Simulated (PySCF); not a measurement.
Gas-phase reaction: 3 HPO3 = PH3 + 5 O + 2 PO2

Computed with PySCF and rigid-rotor harmonic-oscillator thermochemistry at 1 bar. † marks an energy on the PBE0/def2-TZVP geometry and frequencies; other levels use their own. MP2 freezes the core. Open shells (unrestricted): O (multiplicity 3, electronic degeneracy 9), PO2 (multiplicity 2); the rest are closed-shell singlets. Spin-orbit splitting is ignored; it lowers the true energy and changes the entropy of O. HPO3: computed as isolated molecules; such fragments, hydroxides, amides, oligomers or adducts are transient or little studied in the gas. MP2 isn't extrapolated to the basis-set limit; its ΔH°(298 K) is 2531.8 kJ in def2-SVP and 2878.9 kJ in def2-TZVPP. The harmonic model lacks anharmonicity and excited electronic states, which grow with temperature; levels with a mode under 35 cm⁻¹ are left out. Internal rotation in HPO3 is treated as a harmonic vibration of one conformer, which makes the entropy rough.

```tsv
level	ΔE electronic, kJ	ΔH°(298 K), kJ	ΔS°(298 K), J/K	ΔG°(600 K), kJ
BLYP/def2-TZVP†	2755	2691	690	2274
MP2/def2-TZVPP†	2943	2879	690	2462
PBE/def2-SVP	2772	2713	684	2300
PBE0/def2-TZVP	2761	2697	690	2279
ωB97X-V/def2-TZVP†	2807	2743	690	2325
```
ΔH° is lowest at BLYP/def2-TZVP† and highest at MP2/def2-TZVPP†. No reference value is set beside these.
